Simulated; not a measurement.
Final energies of [Hf(Cp)2Cl]+ in kcal/mol relative to the state "singlet", each level at its own relaxed geometry (unnamed code in def2-SVP with def2 ECPs; open shells unrestricted; singlets unrestricted at PBE, unrestricted at r2SCAN, unrestricted at PBE0). An optimiser finds the nearest stationary point, so a lower structure may exist.

The multiplicity alone is fixed; the levels may sit in different spatial states of the open shells.

The structure taken as zero, at PBE0/def2-SVP with def2 ECPs:

```xyz
22

Hf     0.3430     0.5588     0.0031
C      1.5697    -1.2724     1.1280
C      0.1965    -1.6128     1.2089
C     -0.4516    -0.6320     2.0031
C      0.5388     0.2889     2.4542
C      1.7841    -0.1066     1.9167
H      2.3411    -1.8387     0.6014
H     -0.2732    -2.4820     0.7495
H     -1.5069    -0.6283     2.2819
H      0.3712     1.1514     3.1021
H      2.7362     0.4015     2.0703
C     -1.5165    -0.5504    -1.2236
C     -0.3445    -0.6700    -2.0139
C      0.0241     0.6368    -2.4488
C     -0.8990     1.5577    -1.9050
C     -1.8413     0.8258    -1.1284
H     -2.0773    -1.3702    -0.7756
H      0.1422    -1.6038    -2.3009
H      0.8707     0.8891    -3.0902
H     -0.8814     2.6385    -2.0466
H     -2.7000     1.2469    -0.6007
Cl     1.5740     2.5718     0.0143
```
Charge +1, spin multiplicity 1.

Some of these ends are very flat (a mode under 20 cm⁻¹), so their symmetry is not resolved and earns no star.

| state | ends at PBE0 as | PBE | r2SCAN | PBE0 |
|---|---|---|---|---|
| triplet | bonds of the start (C2v) | 44.5 | 44.2 | … |
| singlet | bonds of the start (C2) | 0.0 | 0.0 | 0.0 |

Problem. Estimate the withheld PBE0 energies.

Solution. 
- triplet, PBE0: 49.9

Spin–orbit coupling is left out, which matters for heavy atoms.
